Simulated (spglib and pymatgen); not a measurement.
An unreduced description of a crystal follows.

```yaml
crystal:
  lattice:
    - [2.69909, 7.46431, 3.85561]
    - [-1.61634, 5.81304, 4.44577]
    - [5.50993, 1.16822, 6.79284]
  atoms:
    - { symbol: Dy, position: [0.69449, 0.38824, 0.15340] }
    - { symbol: Dy, position: [0.82711, 0.82193, 0.02078] }
    - { symbol: Dy, position: [0.26080, 0.95455, 0.58709] }
    - { symbol: In, position: [0.42746, 0.55491, 0.92042] }
    - { symbol: In, position: [0.09413, 0.22158, 0.25375] }
    - { symbol: In, position: [0.26080, 0.38824, 0.58709] }
    - { symbol: Mg, position: [0.76080, 0.13058, 0.58709] }
    - { symbol: Mg, position: [0.00314, 0.64590, 0.34475] }
    - { symbol: Mg, position: [0.51846, 0.88824, 0.82943] }
```

**Question.** What is the symmetry of this crystal? Give space group, standard cell and sites.

**Answer.** Hexagonal, point group -6m2, Pearson symbol hP9; the primitive cell holds 9 atoms. Sites, in one of the equivalent choices of origin:

Space group P-62m (No. 189); a = 7.495 Å, b = 7.495 Å, c = 4.658 Å, α = 90.00°, β = 90.00°, γ = 120.00°

```
atom  site  symmetry       x       y       z
----  ----  --------  ------  ------  ------
Dy      3f       m2m  0.0000  0.5663  0.0000
Mg      3g       m2m  0.7577  0.7577  0.5000
In      2d      -6..  0.3333  0.6667  0.5000
In      1a      -62m  0.0000  0.0000  0.0000
```

Structure: Materials Project mp-20573, relaxed with DFT. (spglib and pymatgen; tolerance 0.01 Å.)
